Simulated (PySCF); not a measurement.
Ligands exchanged one at a time, Si F-Cl. Gas-phase values, no solvent. Strings in code marks are SMILES.

These are ωB97X-D3(BJ)/def2-TZVP // PBE0-D3(BJ)/def2-TZVP (PySCF 2.14.0) values and carry that method's errors. All candidates: neutral, multiplicity 1. Delta-SCF ions had no search for a lower state. Excitations are Tamm–Dancoff values on a coarser integration grid. The basis has no diffuse functions, so Rydberg states are missing or too high.

```
Item                                        Value
--------------------------------------  ---------
HOMO                                    -12.42 eV
vertical ionisation energy (Delta-SCF)   12.67 eV
T1 excitation (TDA)                       8.33 eV
```

Task: Name which member has these values.
(A) `F[Si](Cl)(Cl)Cl`
(B) `F[Si](F)(Cl)Cl`
(C) `F[Si](F)(F)Cl`

Result: B, `F[Si](F)(Cl)Cl`. The others give `F[Si](F)(F)Cl`: -12.99 eV, 13.41 eV, 8.99 eV; `F[Si](Cl)(Cl)Cl`: -12.11 eV, 12.29 eV, 7.90 eV
